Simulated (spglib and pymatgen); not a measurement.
Space group Pnma (No. 62); a = 6.1924 Å, b = 3.4899 Å, c = 7.3721 Å, α = 90.00°, β = 90.00°, γ = 90.00°

```csv
atom,site,symmetry,x,y,z
Ta,4c,.m.,0.0329,0.2500,0.8337
Mn,4c,.m.,0.1401,0.2500,0.4385
P,4c,.m.,0.2677,0.2500,0.1327
```

Compute the powder pattern for neutron radiation (λ = 1.5401 Å).

Simulated powder pattern, neutron, λ = 1.5401 Å (kinematic, ideal powder, no thermal factors, coherent scattering alone; the 30 strongest lines at most, above 1 %, up to 2θ = 90°):

```tsv
2θ (°)	I/Imax (%)	hkl
18.69	75	(101)
24.12	36	(002)
28.14	43	(102)
28.26	16	(011)
31.30	22	(201)
31.80	92	(111)
38.33	32	(112)
39.41	19	(103)
40.79	100	(211)
46.24	15	(212)
47.52	18	(113)
49.39	17	(004)
50.63	22	(302)
56.10	20	(121)
57.52	21	(312)
58.31	24	(303)
58.45	15	(022)
58.50	47	(114)
59.66	27	(400)
60.51	22	(122)
65.94	22	(410)
67.47	16	(123)
74.85	18	(024)
75.83	24	(322)
76.50	52	(215)
77.80	16	(413)
82.20	30	(323)
83.36	35	(420)
85.94	20	(131)
87.59	18	(512)
```

The structure is the DFT-relaxed one (GGA, GGA+U or r2SCAN) of Materials Project entry mp-21066. (spglib and pymatgen; tolerance 0.01 Å.)
